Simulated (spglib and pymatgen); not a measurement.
## Mg₂Cu₃Si: one structure

Space group P6₃/mmc (No. 194); a = 4.972 Å, b = 4.972 Å, c = 7.805 Å, α = 90.00°, β = 90.00°, γ = 120.00°

```json
[
 {"atom": "Mg", "site": "4f", "symmetry": "3m.", "x": "0.3333", "y": "0.6667", "z": "0.0613"},
 {"atom": "Si", "site": "2a", "symmetry": "-3m.", "x": "0.0000", "y": "0.0000", "z": "0.0000"},
 {"atom": "Cu", "site": "6h", "symmetry": "mm2", "x": "0.3371", "y": "0.1685", "z": "0.2500"}
]
```

Task: Which reflections appear in the electron diffraction pattern down [110]?

Result: one of each Friedel pair, out to 0.60 1/Å (kinematic intensities, thin crystal, no double diffraction; above 0.5 % of the strongest):

```json
[
 {"hkl": "1 -1 0", "g (1/Å)": "0.232", "d (Å)": "4.306", "I (%)": "7.5"},
 {"hkl": "002", "g (1/Å)": "0.256", "d (Å)": "3.902", "I (%)": "17"},
 {"hkl": "1 -1 1", "g (1/Å)": "0.265", "d (Å)": "3.770", "I (%)": "2.8"},
 {"hkl": "1 -1 -1", "g (1/Å)": "0.265", "d (Å)": "3.770", "I (%)": "2.8"},
 {"hkl": "1 -1 3", "g (1/Å)": "0.449", "d (Å)": "2.227", "I (%)": "28"},
 {"hkl": "1 -1 -3", "g (1/Å)": "0.449", "d (Å)": "2.227", "I (%)": "28"},
 {"hkl": "2 -2 0", "g (1/Å)": "0.465", "d (Å)": "2.153", "I (%)": "15"},
 {"hkl": "2 -2 1", "g (1/Å)": "0.482", "d (Å)": "2.075", "I (%)": "69"},
 {"hkl": "2 -2 -1", "g (1/Å)": "0.482", "d (Å)": "2.075", "I (%)": "69"},
 {"hkl": "004", "g (1/Å)": "0.512", "d (Å)": "1.951", "I (%)": "100"},
 {"hkl": "2 -2 2", "g (1/Å)": "0.530", "d (Å)": "1.885", "I (%)": "22"},
 {"hkl": "2 -2 -2", "g (1/Å)": "0.530", "d (Å)": "1.885", "I (%)": "22"},
 {"hkl": "1 -1 4", "g (1/Å)": "0.563", "d (Å)": "1.777", "I (%)": "7.6"},
 {"hkl": "1 -1 -4", "g (1/Å)": "0.563", "d (Å)": "1.777", "I (%)": "7.6"},
 {"hkl": "2 -2 3", "g (1/Å)": "0.603", "d (Å)": "1.659", "I (%)": "18"},
 {"hkl": "2 -2 -3", "g (1/Å)": "0.603", "d (Å)": "1.659", "I (%)": "18"}
]
```

The structure is the DFT-relaxed one (GGA, GGA+U or r2SCAN) of Materials Project entry mp-10746. Analysis: spglib and pymatgen, 0.01 Å.
